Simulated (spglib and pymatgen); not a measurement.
Simulated powder pattern, Co Kα, λ = 1.79026 Å (kinematic, ideal powder, no thermal factors, no anomalous dispersion; the 14 strongest lines at most, above 1 %, up to 2θ = 90°):

| 2θ (°) | I/Imax (%) |
|---|---|
| 28.61 | 35 |
| 40.91 | 29 |
| 50.68 | 100 |
| 59.23 | 47 |
| 67.08 | 16 |
| 74.49 | 12 |
| 88.67 | 32 |

Question: Pick the candidate that matches the pattern.
(A) TaCo2, Fd-3m, origin choice 1 (No. 227), a = b = c = 6.6817 Å, α = β = γ = 90.00°
(B) TaCo3, R-3m, hexagonal axes (No. 166), a = b = 5.1096 Å, c = 18.5839 Å, α = β = 90.00°, γ = 120.00°
(C) TaC, Fm-3m (No. 225), a = b = c = 4.4678 Å, α = β = γ = 90.00°
(D) TaCo3, Pm-3m (No. 221), a = b = c = 3.6227 Å, α = β = γ = 90.00°

Answer: D, TaCo3, Pm-3m (No. 221), a = b = c = 3.6227 Å, α = β = γ = 90.00°

Other candidates: TaCo3, DFT-relaxed, Materials Project mp-7851; TaC, DFT-relaxed, Materials Project mp-1086; TaCo2, DFT-relaxed, Materials Project mp-1799.

Structure: Materials Project mp-11358, relaxed with DFT. Worked out with spglib and pymatgen to 0.01 Å.
